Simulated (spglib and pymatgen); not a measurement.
Space group P2₁/c (No. 14); a = 3.738 Å, b = 10.146 Å, c = 6.379 Å, α = γ = 90.00°, β = 91.37°

```json
[
 {"atom": "K", "site": "4e", "symmetry": "1", "x": "0.4795", "y": "0.3180", "z": "0.0845"},
 {"atom": "Ag", "site": "2a", "symmetry": "-1", "x": "0.0000", "y": "0.0000", "z": "0.0000"},
 {"atom": "F", "site": "4e", "symmetry": "1", "x": "0.4050", "y": "0.0531", "z": "0.2219"},
 {"atom": "F", "site": "4e", "symmetry": "1", "x": "0.0172", "y": "0.8096", "z": "0.1246"}
]
```

Problem. List the spots of the zero-order Laue zone for the beam along [110].

Solution. one of each Friedel pair, out to 0.73 1/Å (kinematic intensities, thin crystal, no double diffraction; above 0.5 % of the strongest):

```csv
hkl,g (1/Å),d (Å),I (%)
1 -1 0,0.285,3.507,1.4
002,0.314,3.188,45
1 -1 -1,0.322,3.102,100
1 -1 1,0.329,3.044,51
1 -1 -2,0.419,2.386,50
1 -1 2,0.429,2.333,51
1 -1 -3,0.545,1.836,9.7
1 -1 3,0.556,1.800,29
2 -2 -1,0.588,1.700,5.4
2 -2 1,0.595,1.681,3.0
004,0.627,1.594,1.1
2 -2 -2,0.645,1.551,2.4
2 -2 2,0.657,1.522,3.9
1 -1 -4,0.683,1.464,6.8
1 -1 4,0.695,1.439,4.6
2 -2 -3,0.731,1.368,17
```

Structure: Materials Project mp-1104293, relaxed with DFT. (spglib and pymatgen; tolerance 0.01 Å.)
